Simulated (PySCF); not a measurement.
Gas-phase reaction: 3 GeHCl3 → 2 GeCl4 + GeHCl + H2

Computed with PySCF and rigid-rotor harmonic-oscillator thermochemistry at 1 bar. † marks an energy on the PBE0/def2-TZVP geometry and frequencies; other levels use their own. 6-31G* has spherical d functions here. All species are closed-shell singlets. B3LYP is the form with VWN-RPA correlation. Ge: all electrons, no relativistic terms. GeHCl: computed as isolated molecules; such fragments, hydroxides, amides, oligomers or adducts are transient or little studied in the gas.

B3LYP/def2-TZVP† gives ΔH°(298 K) = 120 kJ.

**Question.** What do PBE0/def2-SVP†, B3LYP/6-31G*, LDA/def2-TZVP† give?

**Answer.** PBE0/def2-SVP†: 152 kJ; B3LYP/6-31G*: 115 kJ; LDA/def2-TZVP†: 161 kJ. For scale, ΔH°(298 K) is 120 kJ at this level, 130 kJ at ωB97M-V/def2-TZVP†, and runs from 70 to 161 kJ over the 20 levels computed.
